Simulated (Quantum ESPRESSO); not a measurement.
```
AlCsRb2F6
1.0
    0.00000     4.59951     4.73888
    4.59951     0.00000     4.73888
    4.59951     4.59951     0.00000
Cs Rb Al F
1 2 1 6
Direct
  0.50000   0.50000   0.50000
  0.75000   0.75000   0.75000
  0.25000   0.25000   0.25000
  0.00000   0.00000   0.00000
  0.80091   0.19909   0.19909
  0.19909   0.80091   0.80091
  0.19909   0.80091   0.19909
  0.80091   0.19909   0.80091
  0.19631   0.19631   0.80369
  0.80369   0.80369   0.19631
```
The cell was made here from a computed Materials Project entry: strained by +2 % along the cube axis and by -1 % across it, atoms relaxed (PBE without dispersion, pw.x of a modified build of Quantum ESPRESSO, symmetry kept). The parent is CsRb2AlF6 in Fm-3m; whether this form has been observed was not checked. Stability against distortions was not tested.

A lattice sum over point charges, one formal value an element (Cs +1, Rb +1, Al +3, F -1), with no Sternheimer factor, costs far less than a self-consistent run. Taken along the main axis of each site's self-consistent tensor, it gives:

| site | V along that axis, point charges (a.u.) |
|---|---|
| Cs (atom 1) | 0.003 |
| Al (atom 4) | 0.005 |
| F1 (atoms 5, 6, 7, 8) | 0.123 |
| F2 (atoms 9, 10) | 0.113 |

Question: How do the values of a PBE PAW density (pw.x of Quantum ESPRESSO, JTH datasets) with the all-electron reconstruction of Petrilli and co-workers compare?

Answer: 
```json
[
 {"site": "Cs", "Vzz, PAW (a.u.)": "0.460", "PAW over point charges": "150"},
 {"site": "Al", "Vzz, PAW (a.u.)": "0.058", "PAW over point charges": "12"},
 {"site": "F1", "Vzz, PAW (a.u.)": "0.558", "PAW over point charges": "4.5"},
 {"site": "F2", "Vzz, PAW (a.u.)": "0.578", "PAW over point charges": "5.1"}
]
```
  Cores are frozen. Against all-electron runs on small test molecules, this scheme's |Vzz| missed by −7 % on Al, −6 to +4 % (−29 % in KF) on F. Cs had no test against all-electron runs. Spin–orbit coupling is left out, a limit on Cs.
